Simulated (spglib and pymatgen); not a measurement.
Simulated powder pattern, Cu Kα1, λ = 1.54056 Å (kinematic, ideal powder, no thermal factors, no anomalous dispersion; the 14 strongest lines at most, above 1 %, up to 2θ = 90°):

| 2θ (°) | I/Imax (%) |
|---|---|
| 12.29 | 22 |
| 27.36 | 100 |
| 34.97 | 66 |
| 37.46 | 10 |
| 42.84 | 46 |
| 45.18 | 22 |
| 51.58 | 17 |
| 56.45 | 17 |
| 58.20 | 17 |
| 68.49 | 9.9 |
| 69.23 | 14 |
| 70.23 | 8.5 |
| 73.39 | 15 |
| 80.14 | 8.1 |

Task: Pick the candidate that matches the pattern.
(A) Eu(GeAu)2, I4/mmm (No. 139), a = b = 4.4793 Å, c = 10.3941 Å, α = β = γ = 90.00°
(B) Eu(AlGe)2, P-3m1 (No. 164), a = b = 4.2180 Å, c = 7.1965 Å, α = β = 90.00°, γ = 120.00°
(C) Eu(CoGe)2, I4/mmm (No. 139), a = b = 3.9726 Å, c = 10.5070 Å, α = β = γ = 90.00°
(D) Eu(AgGe)2, I4/mmm (No. 139), a = b = 4.3700 Å, c = 10.8960 Å, α = β = γ = 90.00°

Result: B, Eu(AlGe)2, P-3m1 (No. 164), a = b = 4.2180 Å, c = 7.1965 Å, α = β = 90.00°, γ = 120.00°

Other candidates: Eu(AgGe)2, DFT-relaxed, Materials Project mp-1206337; Eu(CoGe)2, DFT-relaxed, Materials Project mp-1206612; Eu(GeAu)2, DFT-relaxed, Materials Project mp-1068398.

Coordinates from mp-20151 of the Materials Project (computed, not measured). (spglib and pymatgen; tolerance 0.01 Å.)
